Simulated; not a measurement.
# W2NO2 MXene bilayer (AB) in a perpendicular field

Aim: how the W2NO2 MXene bilayer (AB) screens a field along its normal, and what the field does to its bands. A positive field points along +c.

Method: plane-wave DFT, PBE-D3(BJ), built-in PAW.

## (1) Starting point

The cell holds 10 atoms: 4 O, 4 W and 2 N. Its edges and angles: a = 3.054 Å, b = 3.054 Å, c = 55.814 Å, α = 90.0°, β = 90.0°, γ = 120.0°. Regions: layer 1: W2NO2 MXene, 5 atoms (2 O, 2 W and 1 N); layer 2: W2NO2 MXene, 5 atoms (2 O, 2 W and 1 N). Vacuum lies along c.

Structure file:

```cif
data_structure
_symmetry_space_group_name_H-M 'P 1'
_symmetry_Int_Tables_number 1
_cell_length_a 3.0539
_cell_length_b 3.0539
_cell_length_c 55.8140
_cell_angle_alpha 90.000
_cell_angle_beta 90.000
_cell_angle_gamma 120.000
_cell_volume 450.80
loop_
_atom_site_label
_atom_site_type_symbol
_atom_site_fract_x
_atom_site_fract_y
_atom_site_fract_z
_atom_site_occupancy
O1 O 0.33333 0.66667 0.38879 1
W2 W 0.66667 0.33333 0.40982 1
N3 N 0.00000 0.00000 0.43141 1
W4 W 0.33333 0.66667 0.45300 1
O5 O 0.66667 0.33333 0.47402 1
O6 O 0.66667 0.33333 0.52598 1
W7 W 0.00000 0.00000 0.54700 1
N8 N 0.33333 0.66667 0.56859 1
W9 W 0.66667 0.33333 0.59018 1
O10 O 0.00000 0.00000 0.61121 1
```

## (2) Relaxing the slab

The starting cell is a guess, so the in-plane lattice and the atoms are relaxed first, with the slab cut off from its images along the normal.

Contents of input.yaml:

```yaml
crystal:
  lattice:
    - [3.053908, 0.0, 0.0]
    - [-1.526954, 2.6447619088, 0.0]
    - [0.0, 0.0, 55.8140260964]
  atoms:
    - { symbol: O, position: [0.3333333333, 0.6666666667, 0.3887911609] }
    - { symbol: W, position: [0.6666666667, 0.3333333333, 0.4098166248], spin: 1.0 }
    - { symbol: "N", position: [0.0, 0.0, 0.431406014] }
    - { symbol: W, position: [0.3333333333, 0.6666666667, 0.4529954033], spin: 1.0 }
    - { symbol: O, position: [0.6666666667, 0.3333333333, 0.4740208671] }
    - { symbol: O, position: [0.6666666667, 0.3333333333, 0.5259791329] }
    - { symbol: W, position: [0.0, 0.0, 0.5470045967], spin: 1.0 }
    - { symbol: "N", position: [0.3333333333, 0.6666666667, 0.568593986] }
    - { symbol: W, position: [0.6666666667, 0.3333333333, 0.5901833752], spin: 1.0 }
    - { symbol: O, position: [0.0, 0.0, 0.6112088391] }
  periodic: [true, true, false]
magnetization:
  spin_polarized: true
kpoints:
  mp_grid: { grid: [12, 12, 1] }
hamiltonian:
  xc: pbe
  dispersion: d3bj
scf:
  occupations: { method: fermi_dirac, width: 0.05 }
  convergence: { dr2_threshold: 1.0e-09 }
relax:
  f_tol: 0.004
  max_steps: 90
  cell: {}
output:
  write_potential: true
  write_density: true
  volumetric_format: npy
```

Command:

```sh
> dft run input.yaml --threads 4 --pin off --max-ram 12288MiB --backend cpu --events-out ev --progress --plain --runs-dir out
```

Numbers of over 12 decimals in the logs are rounded to 6 here.

Output:

```text
Warning: relax.cell: scf.convergence.dr2_threshold = 1e-9 eV is looser than the 1.99049116176e-10 eV advised for a relaxation that steers and ends on the stress (1e-10 eV for each atom of the cell: 10, times the square of relax.cell.stress_2d_tol = 0.05 N/m over 22.4 Å (the atoms' height at the walk's start and 5 Å past either face), 2.231e-2 GPa, over a crystal's default 0.05). What an SCF threshold leaves in a stress goes as its square root, and in the free energy as the threshold itself, and one threshold admits the most on a small cell: [figures from the program's tests cut] Set scf.convergence.dr2_threshold to 1.99049116176e-10 eV or tighter. [rest of the remark cut]
Engine: dft, aarch64-unknown-linux-gnu
Pseudopotentials: kind: paw
Pseudopotential: O, paw, valence charge 6, recommended cutoff 420 eV (normal), O.paw
Pseudopotential: W, paw, valence charge 14, recommended cutoff 420 eV (normal), W.paw
Pseudopotential: N, paw, valence charge 5, recommended cutoff 420 eV (normal), N.paw
Functional definition: PBE
  parameter kappa = 0.804
  parameter beta = 0.066725
  exchange = pbe_x(kappa = kappa, mu = beta*pi^2/3)
  correlation = pbe_c(beta = beta)
Crystal: 10 atoms, lattice volume = 450.802 Å³
Basis set: ecut = 420 eV, 8731 PW (Γ), exchange–correlation on 48×48×750 points (8 copies of the dense FFT grid, shifted against one another)
Bands: 57, of which v1, the nominal top of the filled ones, is band 45 counted from 1 (44 counted from 0)
Symmetry: 12 space group operations
Space group: P-3m1 (ITA 164), of the structure as read, at distance tolerance 7.7e-5 Å
Magnetic group: BNS 164.85 (UNI 1315), of the structure as read, at distance tolerance 7.7e-5 Å
k-points: 19 of 144
Non-local potential: O, projectors of the file, l = 0: 2, l = 1: 2, l = 2: 1
Non-local potential: W, projectors of the file, l = 0: 3, l = 1: 2, l = 2: 2, l = 3: 1
Non-local potential: N, projectors of the file, l = 0: 2, l = 1: 2, l = 2: 1
PAW form: soft (Blöchl's): semilocal exchange-correlation on the pseudo side does not see the compensation charge
PAW one-centre angular grid: O, 110 points (default); XC on 64 Gauss nodes
PAW one-centre angular grid: W, 590 points (default); XC on 64 Gauss nodes
PAW one-centre angular grid: N, 110 points (default); XC on 64 Gauss nodes
Initial density: superposition of atomic densities (neutral atoms: chi_scale 0, normalization atom)
Starting moments: Σ|m| = 4 μB on 4 of 10 sites
Initial wavefunctions: pseudopotential atomic-orbital guess
Functional: x = pbe(κ = 0.804, μ = 0.219515), c = pbe(β = 0.066725)
SCF iter   1: F=—  HF=-44584.786792 eV  |F-HF|=—  |Δ(HF+E_count)|=         —  Δρ=4.21e-2 (↑4.21e-2 ↓3.81e-2)  dr2=3.32e1  dr2_m=1.54e-1  M=2.342 μB ∫|m|=2.433 μB  β_m=0.30  ethr=3.10e-3  ⟨swp⟩=14.0  Hψ=15187  notcnv=0  defer=5
Mixer restart at iter 1: flushing history
preconditioner: auto → LDOS  [metal: Δε(μ)=0.018 eV  Ē_g=11.351 eV  σ=0.050 eV  W_gap=0.09  n_scr=36 (ndim 8)  ℏωp=13.3 eV  f_vac=0.725  D(μ)=6.38/eV (n_scr^D=28)]
spin=Collinear: LDOS preconditioning applied to the charge; magnetization (m = ρ↑ − ρ↓) channel mixes plain (no charge-response kernel on spin).
SCF iter   2: F=—  HF=-44580.114782 eV  |F-HF|=—  |Δ(HF+E_count)|=    4.67e0  Δρ=2.64e-2 (↑2.64e-2 ↓2.33e-2)  dr2=1.36e1  dr2_m=8.43e-2  M=2.196 μB ∫|m|=2.300 μB  β_m=0.53  ethr=3.10e-3  ⟨swp⟩=3.4  Hψ=4680  notcnv=0  defer=88
SCF iter   3: F=—  HF=-44577.208720 eV  |F-HF|=—  |Δ(HF+E_count)|=    2.91e0  Δρ=5.69e-3 (↑5.69e-3 ↓5.03e-3)  dr2=5.18e-1  dr2_m=1.60e-2  M=1.699 μB ∫|m|=1.829 μB  β_m=0.63  ethr=3.10e-3  ⟨swp⟩=5.5  Hψ=6776  notcnv=0  defer=89
SCF iter   4: F=—  HF=-44577.212981 eV  |F-HF|=—  |Δ(HF+E_count)|=   4.26e-3  Δρ=1.96e-3 (↑1.96e-3 ↓1.65e-3)  dr2=2.69e-2  dr2_m=8.58e-3  M=1.387 μB ∫|m|=1.500 μB  β_m=0.73  ethr=5.76e-4  ⟨swp⟩=3.5  Hψ=4736  notcnv=0  defer=80
SCF iter   5: F=—  HF=-44577.287903 eV  |F-HF|=—  |Δ(HF+E_count)|=         —  Δρ=2.98e-3 (↑2.84e-3 ↓2.98e-3)  dr2=1.46e-3  dr2_m=3.46e-2  M=0.663 μB ∫|m|=0.747 μB  β_m=0.73  ethr=2.99e-5  ⟨swp⟩=3.7  Hψ=5452  notcnv=0  defer=80
SCF iter   6: F=—  HF=-44577.289460 eV  |F-HF|=—  |Δ(HF+E_count)|=   1.56e-3  Δρ=1.69e-3 (↑1.60e-3 ↓1.69e-3)  dr2=1.14e-4  dr2_m=1.11e-2  M=0.449 μB ∫|m|=0.505 μB  β_m=0.87  ethr=1.62e-6  ⟨swp⟩=4.2  Hψ=5797  notcnv=0  defer=80
SCF iter   7: F=—  HF=-44577.292583 eV  |F-HF|=—  |Δ(HF+E_count)|=   3.12e-3  Δρ=3.69e-4 (↑3.69e-4 ↓3.49e-4)  dr2=1.26e-4  dr2_m=5.02e-4  M=0.112 μB ∫|m|=0.128 μB  β_m=0.87  ethr=1.27e-7  ⟨swp⟩=6.6  Hψ=9141  notcnv=0  defer=80
SCF iter   8: F=—  HF=-44577.292812 eV  |F-HF|=—  |Δ(HF+E_count)|=   2.28e-4  Δρ=1.17e-4 (↑1.17e-4 ↓1.03e-4)  dr2=2.77e-5  dr2_m=4.50e-5  M=0.033 μB ∫|m|=0.038 μB  β_m=0.84  ethr=1.27e-7  ⟨swp⟩=4.3  Hψ=5775  notcnv=0  defer=80
SCF iter   9: F=—  HF=-44577.292846 eV  |F-HF|=—  |Δ(HF+E_count)|=   3.37e-5  Δρ=1.59e-5 (↑1.31e-5 ↓1.59e-5)  dr2=8.83e-7  dr2_m=6.42e-7  M=-0.002 μB ∫|m|=0.003 μB  β_m=0.90  ethr=3.08e-8  ⟨swp⟩=4.6  Hψ=6059  notcnv=0  defer=80
SCF iter  10: F=—  HF=-44577.292847 eV  |F-HF|=—  |Δ(HF+E_count)|=   1.89e-6  Δρ=6.74e-6 (↑6.74e-6 ↓6.17e-6)  dr2=7.54e-8  dr2_m=1.54e-7  M=-0.002 μB ∫|m|=0.002 μB  β_m=0.93  ethr=9.81e-10  ⟨swp⟩=4.2  Hψ=5993  notcnv=0  defer=80
SCF iter  11: F=—  HF=-44577.292848 eV  |F-HF|=—  |Δ(HF+E_count)|=   1.41e-7  Δρ=1.48e-6 (↑1.48e-6 ↓1.40e-6)  dr2=1.57e-8  dr2_m=4.89e-9  M=-0.000 μB ∫|m|=0.000 μB  β_m=0.93  ethr=8.37e-11  ⟨swp⟩=3.8  Hψ=5444  notcnv=0  defer=80
SCF iter  12: F=—  HF=-44577.292848 eV  |F-HF|=—  |Δ(HF+E_count)|=   2.27e-8  Δρ=7.61e-7 (↑7.61e-7 ↓6.22e-7)  dr2=4.76e-9  dr2_m=8.70e-10  M=0.000 μB ∫|m|=0.000 μB  β_m=0.83  ethr=1.74e-11  ⟨swp⟩=3.8  Hψ=5699  notcnv=0  defer=80
SCF iter  13: F=-44577.292848 eV  HF=-44577.292848 eV  |F-HF|=1.38e-10  |Δ(HF+E_count)|=   4.61e-9  Δρ=1.65e-7 (↑1.30e-7 ↓1.65e-7)  dr2=1.85e-10  dr2_m=4.52e-11  M=0.000 μB ∫|m|=0.000 μB  ethr=1.11e-12  ⟨swp⟩=11.7  Hψ=20748  notcnv=0
WARN: the starting moments were not kept: the SCF closed with an absolute magnetisation of 5.3e-5 μB, where they sum to 4 μB in size (4 sites). That is at most 0.1 of that sum. Measured as dr2_m measures the in/out step, that magnetisation stands 1.7e-10 eV from none, at or under the dr2_threshold of 1.0e-9 eV: it is no larger than a step whose dr2_m would equal this threshold. The system may hold no moment; this SCF [...]
SCF 1 converged in 13 iterations: F = -44577.292848 eV  dr2 = 1.85e-10
[...]
relax step  11: F+E_penalty+E_count = -44578.62230411 eV  Δ(F+E_penalty+E_count) = +3.975e-4 eV  max|allowed force component| = 8.099e-3 eV/Å  Δτ_max = 0.0080 Å  P = +0.131 N/m  Ω = 485.897 Å³  energy of the carried Pulay correction = -1.141e-3 eV  fix = [c, alpha, beta]  reactions: c +0.000 N/m  (9 SCF iters, accepted)
relax step  12: F+E_penalty+E_count = -44578.62221809 eV  Δ(F+E_penalty+E_count) = +8.602e-5 eV  max|allowed force component| = 9.703e-4 eV/Å  Δτ_max = 0.0011 Å  P = +0.000 N/m  Ω = 486.001 Å³  energy of the carried Pulay correction = -1.239e-3 eV  fix = [c, alpha, beta]  reactions: c +0.000 N/m  (6 SCF iters, accepted)
iter 1 solved again at ethr=2.10e-7 eV; its pass at ethr=3.10e-3 eV (dr2=1.89e-4 eV) is discarded
SCF iter   1: F=—  HF=-44578.623487 eV  |F-HF|=—  |Δ(HF+E_count)|=         —  Δρ=2.10e-5 (↑2.10e-5 ↓2.10e-5)  dr2=2.75e-7  dr2_m=1.10e-10  M=-0.000 μB ∫|m|=0.000 μB  β_m=0.65  ethr=2.10e-7  ⟨swp⟩=7.7  Hψ=27708  notcnv=0
preconditioner: auto → LDOS  [metal: Δε(μ)=0.098 eV  Ē_g=10.412 eV  σ=0.050 eV  W_gap=0.38  n_scr=32 (ndim 8)  ℏωp=12.8 eV  f_vac=0.753  D(μ)=6.11/eV (n_scr^D=26)]
spin=Collinear: LDOS preconditioning applied to the charge; magnetization (m = ρ↑ − ρ↓) channel mixes plain (no charge-response kernel on spin).
SCF iter   2: F=—  HF=-44578.623406 eV  |F-HF|=—  |Δ(HF+E_count)|=   8.16e-5  Δρ=7.29e-6 (↑7.29e-6 ↓7.29e-6)  dr2=3.46e-8  dr2_m=6.46e-11  M=-0.000 μB ∫|m|=0.000 μB  β_m=0.60  ethr=3.06e-10  ⟨swp⟩=6.4  Hψ=8824  notcnv=0
SCF iter   3: F=—  HF=-44578.623503 eV  |F-HF|=—  |Δ(HF+E_count)|=   9.69e-5  Δρ=1.32e-6 (↑1.31e-6 ↓1.32e-6)  dr2=1.39e-9  dr2_m=1.73e-11  M=-0.000 μB ∫|m|=0.000 μB  β_m=0.62  ethr=3.85e-11  ⟨swp⟩=4.2  Hψ=4923  notcnv=0
SCF iter   4: F=-44578.623512 eV  HF=-44578.623512 eV  |F-HF|=2.17e-7  |Δ(HF+E_count)|=   9.33e-6  Δρ=1.18e-7 (↑1.09e-7 ↓1.18e-7)  dr2=6.13e-11  dr2_m=4.68e-12  M=-0.000 μB ∫|m|=0.000 μB  ethr=1.11e-12  ⟨swp⟩=18.5  Hψ=23549  notcnv=0
the starting moments were not kept: the SCF closed with an absolute magnetisation of 1.9e-5 μB, where they sum to 4 μB in size (4 sites). That is at most 0.1 of that sum. Measured as dr2_m measures the in/out step, that magnetisation stands 2.8e-11 eV from none, at or under the dr2_threshold of 1.0e-9 eV: it is no larger than a step whose dr2_m would equal this threshold.
SCF 13 converged in 4 iterations: F = -44578.623512 eV  dr2 = 6.13e-11
relax step  13: F+E_penalty+E_count = -44578.62351226 eV  Δ(F+E_penalty+E_count) = -1.294e-3 eV  max|allowed force component| = 9.656e-4 eV/Å  Δτ_max = 0.0000 Å  P = +0.011 N/m  Ω = 486.001 Å³  fix = [c, alpha, beta]  reactions: c +0.000 N/m  stress off target by 1.14e-2 N/m on what of the cell is left free  SCF on the basis re-selected at this cell (its energy is not comparable with the rows above)  (4 SCF iters)
basis re-selected at this cell: Δ(F+E_penalty+E_count) = -1.294e-3 eV, ΔP = +0.011 N/m vs the last step (what re-selecting the basis moved, of the pressure what is left beyond the Pulay correction that the steps carried, after the strain that the cell walked since its last selection, with what the two solves' SCF thresholds leave and, on support functions, any second-order correction that the steps lacked; it is no m [...]
WARN: The output density's exchange-correlation potential varies sharply where the density is thin. Do not read a vacuum level from v_tot or v_xc, or from such a field of the output density. On a cell that repeats whose density bears no net charge and no dipole along the vacuum's axis use v_es (v_loc + v_h of the components); under efield.dipole_correction with no amplitude use v_es + v_field, which holds any externa [...]
SCF converged after 4 iterations
Magnetization: -0.0000 μB (45.0000 up, 45.0000 down)
Absolute magnetization: 0.0000 μB (∫|ρ↑−ρ↓|, with the PAW one-centre terms)
Spin contamination: 0.0000 ħ² per cell (⟨S²⟩ above its minimum at these occupations)
Per-site moments (μB) at R_I (Å): [(2.9513791830277714e-8, 0.869724), (-2.2216682072477464e-6, 0.867405), (-5.820932882210333e-7, 0.867405), (-2.7365725755836514e-6, 0.867709), (1.23237802634021e-7, 0.868597), (1.2323780283200468e-7, 0.868597), (-2.7365725754013034e-6, 0.867709), (-5.820932880957087e-7, 0.867405), (-2.221668207300527e-6, 0.867405), (2.9513791763550103e-8, 0.869724)]
Free energy (F): -44578.623512 eV
Harris-Foulkes:  -44578.623512 eV  (|F-HF|=2.17e-7)
Internal energy: -44578.574682 eV  (E = F + TS)
E sigma→0 (E₀):  -44578.599097 eV
Entropy (-TS):   -0.048830 eV (-4.883 meV/atom)
Fermi energy:    -5.525900 eV
--- Per-component energies (eV) ---
  E_band       = -2516.931317
  E_kinetic    = 2774.477745
  E_local      = -811120.378616  (includes V_loc(G=0)·N_el)
  E_nonlocal   = 285.076466
  E_hartree    = 403854.954511
  E_xc         = -1483.354262
  E_vxc        = -1485.073258  (∫ρ·V_xc dr)
  E_paw        = -35136.664590  (= ΣΔE_a)
  E_vpaw       = -680.954618  (= ΣTr[D̂ρ^β])
  E_aug_tail   = 0.009747  (compensation charges beyond the density's cutoff)
  E_ewald      = 396249.829718
  E_disp       = -2.525401  (pairwise vdW)
  E_smearing   = -0.048830  (= −TS)
  E_closure    = 0.000000  (closes the sum)
  Σ components = -44578.623512   (vs F -44578.623512, Δ=0.00e0)
--- Forces (eV/Å), atoms counted from 1 ---
  atom   1  O     -0.00000000    -0.00000000    -0.00029967
  atom   2  W     -0.00000000    -0.00000000     0.00053672
  atom   3  N     -0.00000000    -0.00000000    -0.00096561
  atom   4  W      0.00000000     0.00000000     0.00069028
  atom   5  O      0.00000000     0.00000000    -0.00035584
  atom   6  O     -0.00000000    -0.00000000     0.00035584
  atom   7  W     -0.00000000    -0.00000000    -0.00069028
  atom   8  N      0.00000000     0.00000000     0.00096561
  atom   9  W      0.00000000     0.00000000    -0.00053672
  atom  10  O      0.00000000     0.00000000     0.00029967
  max |Σ_I F_I| component: 6.94e-18 eV/Å
--- 2D stress c σ (N/m, compression-positive) ---
        0.011385       0.000000      -0.000000
        0.000000       0.011385       0.000000
       -0.000000       0.000000       0.000000
  P = ½ c Tr σ = 0.0114 N/m
--- Band table (eV; the first three rows and the last of 38) ---
  k-point 0 ↑: bands = [... 41 lower, -8.3059, -8.3054, -8.3054, -6.2816, -6.2647, -4.4192, -4.4192, -4.4156, ... 8 higher]
  k-point 1 ↑: bands = [... 41 lower, -7.9095, -7.8473, -7.8395, -6.3122, -6.3003, -4.3418, -4.3372, -4.2917, ... 8 higher]
  k-point 2 ↑: bands = [... 41 lower, -7.6973, -7.1983, -7.1891, -6.1406, -6.1145, -4.1370, -4.1166, -4.0604, ... 8 higher]
  k-point 18 ↓: bands = [... 41 lower, -6.5531, -6.5531, -6.4663, -6.3937, -6.3937, -3.6886, -3.6696, -3.6696, ... 8 higher]
  the weakly bound empty levels are not read free of the cell's end (no_gap_told)
--- Relaxed structure (11 steps of the walk, 10 accepted, 2 SCFs on fresh bases) ---
  F+E_penalty+E_count = -44578.62351226 eV   max|allowed force component| = 9.656e-4 eV/Å   (the final SCF, on the basis selected at the relaxed cell)
  cell:  # Å, volume = 486.0007 Å³
    - [3.170892, 0, 0]
    - [-1.585446, 2.746073, 0]
    - [0, 0, 55.8140260964]
  atoms:
    - { symbol: O, position: [0.333333, 0.666667, 0.399201] }
    - { symbol: W, position: [0.666667, 0.333333, 0.417940] }
    - { symbol: N, position: [1.7797629329159027e-17, 1.1102230246495561e-17, 0.436475] }
    - { symbol: W, position: [0.333333, 0.666667, 0.455037] }
    - { symbol: O, position: [0.666667, 0.333333, 0.473677] }
    - { symbol: O, position: [0.666667, 0.333333, 0.526323] }
    - { symbol: W, position: [1.1376775410645056e-18, 1.1102230246494309e-17, 0.544963] }
    - { symbol: N, position: [0.333333, 0.666667, 0.563525] }
    - { symbol: W, position: [0.666667, 0.333333, 0.582060] }
    - { symbol: O, position: [-1.846781372464509e-17, 1.1102230246494205e-17, 0.600799] }
```

Wall time 9.4 min (4 threads of Arm Neoverse N1, shared host); peak memory 1.6 GiB; 37 min of CPU time.

Relaxation path:

```tsv
step	energy less that of the first step (eV)	largest force component (eV/Å)	volume (Å³)
1	0.0000	1.0961	450.80
2	-0.3024	1.0890	451.45
3	-0.7844	1.8002	459.02
4	-0.7349	1.7268	476.60
5	-1.1939	0.8433	477.21
6	-1.2755	0.1457	483.47
7	-1.2781	0.0478	484.06
8	-1.2791	0.0180	484.69
9	-1.2791	0.0023	484.69
10*	-1.3299	0.0026	484.69
11	-1.3295	0.0081	485.90
12	-1.3294	0.0010	486.00
13*	-1.3307	0.0010	486.00
```

Relaxation steps marked * repeat the geometry before them on a plane-wave basis chosen anew for their cell, so energy and pressure can jump there. Relaxation step 4 was tried and not accepted.

Forces are held to the 12 operations that the run works with; a distortion that breaks them can't arise in this run.

```tsv
cell as run	before	after	change
a (Å)	3.054	3.171	+3.8 %
b (Å)	3.054	3.171	+3.8 %
```

The atoms that moved most (Å, along periodic axes as changes of fractional coordinates times the final cell, across vacuum about the mean position):

```tsv
atom	dx	dy	dz	length
O1	0.000	0.000	0.581	0.581
O10	0.000	0.000	-0.581	0.581
W9	0.000	0.000	-0.453	0.453
W2	0.000	0.000	0.453	0.453
N8	0.000	0.000	-0.283	0.283
N3	0.000	0.000	0.283	0.283
W4	0.000	0.000	0.114	0.114
W7	0.000	0.000	-0.114	0.114
```

This step gave:

- energy at zero smearing: -44578.5991 eV

The lattice constant a goes from 3.054 to 3.171 Å.

(Continued in part 2 of 4.)

[Logs are printed without paths, hosts, clocks, repeated set-up lines and the standing remarks that a program may print on its own settings, such as how far it seeks lower states.]

[Hosts, paths, dates, database ids (printed as entryN), source tags and the programs' standing remarks are cut or masked in the printed files.]

[Maps of the electrostatic potential energy from the program leave out the sawtooth potential of an applied field or a dipole correction, so their vacuum need not be flat; planar profiles and work functions include it.]
